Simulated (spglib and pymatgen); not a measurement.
Simulated powder pattern, Cu Kα1, λ = 1.54056 Å (kinematic, ideal powder, no thermal factors, no anomalous dispersion; the 14 strongest lines at most, above 1 %, up to 2θ = 90°):

```tsv
2θ (°)	I/Imax (%)
21.77	21
21.82	10
30.93	25
31.01	100
31.02	24
44.38	27
44.48	14
55.07	20
55.16	11
55.18	23
55.22	11
64.64	16
73.35	8.6
73.50	9.1
```

### Question
To which candidate does the pattern belong?
A. Gd2Hf2O7, Fd-3m, origin choice 1 (No. 227), a = b = c = 10.5119 Å, α = β = γ = 90.00°
B. Sr(IO3)2, C2/c (No. 15), a = 11.9773 Å, b = 7.9646 Å, c = 7.9213 Å, α = γ = 90.00°, β = 126.92°
C. K4HfO4, P-1 (No. 2), a = 6.5308 Å, b = 6.5418 Å, c = 9.7367 Å, α = 72.10°, β = 80.04°, γ = 66.93°
D. SrHfO3, Pnma (No. 62), a = 5.7770 Å, b = 8.1407 Å, c = 5.7605 Å, α = β = γ = 90.00°

### Answer
D, SrHfO3, Pnma (No. 62), a = 5.7770 Å, b = 8.1407 Å, c = 5.7605 Å, α = β = γ = 90.00°

Other candidates: Sr(IO3)2, DFT-relaxed, Materials Project mp-754521; K4HfO4, DFT-relaxed, Materials Project mp-1211649; Gd2Hf2O7, DFT-relaxed, Materials Project mp-1190245.

Coordinates from mp-3378 of the Materials Project (computed, not measured). (spglib and pymatgen; tolerance 0.01 Å.)
